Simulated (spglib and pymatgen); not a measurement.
Space group Cc (No. 9); a = 17.433 Å, b = 4.923 Å, c = 5.622 Å, α = 90.00°, β = 91.43°, γ = 90.00°

```json
[
 {"atom": "Ta", "site": "4a", "symmetry": "1", "x": "0.1696", "y": "0.2443", "z": "0.6633"},
 {"atom": "Ta", "site": "4a", "symmetry": "1", "x": "0.3291", "y": "0.2557", "z": "0.3348"},
 {"atom": "Sn", "site": "4a", "symmetry": "1", "x": "0.4989", "y": "0.7303", "z": "0.2367"},
 {"atom": "O", "site": "4a", "symmetry": "1", "x": "0.3561", "y": "0.0356", "z": "0.0753"},
 {"atom": "O", "site": "4a", "symmetry": "1", "x": "0.1441", "y": "0.5421", "z": "0.4292"},
 {"atom": "O", "site": "4a", "symmetry": "1", "x": "0.2189", "y": "0.0606", "z": "0.3527"},
 {"atom": "O", "site": "4a", "symmetry": "1", "x": "0.0731", "y": "0.0839", "z": "0.5944"},
 {"atom": "O", "site": "4a", "symmetry": "1", "x": "0.4267", "y": "0.4177", "z": "0.3996"},
 {"atom": "O", "site": "4a", "symmetry": "1", "x": "0.2811", "y": "0.5591", "z": "0.1464"}
]
```

Q: Which lines does a powder of this crystal give with Cu Kα1 radiation (λ = 1.54056 Å)?

A: Simulated powder pattern, Cu Kα1, λ = 1.54056 Å (kinematic, ideal powder, no thermal factors, no anomalous dispersion; the 30 strongest lines at most, above 1 %, up to 2θ = 90°):

| 2θ (°) | d (Å) | I/Imax (%) | hkl |
|---|---|---|---|
| 10.14 | 8.714 | 25 | (200) |
| 24.47 | 3.635 | 14 | (-1 1 1) |
| 24.64 | 3.610 | 35 | (111) |
| 28.34 | 3.146 | 96 | (-3 1 1) |
| 28.78 | 3.100 | 100 | (311) |
| 30.76 | 2.905 | 47 | (600) |
| 31.82 | 2.810 | 15 | (002) |
| 33.23 | 2.694 | 11 | (-2 0 2) |
| 33.73 | 2.655 | 13 | (202) |
| 35.03 | 2.559 | 11 | (-5 1 1) |
| 36.47 | 2.462 | 24 | (020) |
| 37.62 | 2.389 | 12 | (-4 0 2) |
| 45.43 | 1.995 | 8.4 | (602) |
| 48.43 | 1.878 | 30 | (620) |
| 49.16 | 1.852 | 11 | (022) |
| 50.16 | 1.817 | 8.3 | (-2 2 2) |
| 50.52 | 1.805 | 11 | (222) |
| 52.35 | 1.746 | 23 | (-1 1 3) |
| 52.96 | 1.728 | 15 | (-9 1 1) |
| 53.40 | 1.714 | 12 | (-4 2 2) |
| 53.73 | 1.704 | 23 | (911) |
| 54.09 | 1.694 | 9.0 | (422) |
| 59.59 | 1.550 | 11 | (513) |
| 59.61 | 1.550 | 7.8 | (622) |
| 60.76 | 1.523 | 11 | (-3 3 1) |
| 61.00 | 1.518 | 13 | (331) |
| 64.27 | 1.448 | 12 | (-7 1 3) |
| 76.02 | 1.251 | 7.8 | (12 2 0) |
| 79.48 | 1.205 | 6.5 | (224) |
| 81.36 | 1.182 | 6.4 | (-4 2 4) |

Coordinates from mp-556489 of the Materials Project (computed, not measured). By spglib and pymatgen, symprec 0.01 Å.
